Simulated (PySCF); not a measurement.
Gas-phase reaction: 3 BH₂Cl → 2 BH + 4 H + BCl₃

Energies from PySCF, thermal terms from the rigid-rotor harmonic-oscillator model, ideal gas at 1 bar. † marks an energy on the PBE0/def2-TZVP geometry and frequencies; other levels use their own. CCSD(T) freezes the core. 6-31G* has spherical d functions here. Open shells (unrestricted): H (multiplicity 2); the rest are closed-shell singlets. B3LYP is the form with VWN-RPA correlation. BH₂Cl: computed as isolated molecules; such fragments, hydroxides, amides, oligomers or adducts are transient or little studied in the gas. CCSD(T) isn't extrapolated to the basis-set limit.

B3LYP/6-31G* gives ΔH°(298 K) = 1661 kJ.

Question: What do r2SCAN/def2-TZVP†, PBE0/def2-TZVP, CCSD(T)/def2-TZVPP† give?

Answer: r2SCAN/def2-TZVP†: 1643 kJ; PBE0/def2-TZVP: 1613 kJ; CCSD(T)/def2-TZVPP†: 1567 kJ. For scale, ΔH°(298 K) is 1661 kJ at this level, 1600 kJ at ωB97M-V/def2-TZVP†, and runs from 1372 to 2043 kJ over the 20 levels computed († marks an energy on the PBE0/def2-TZVP geometry).
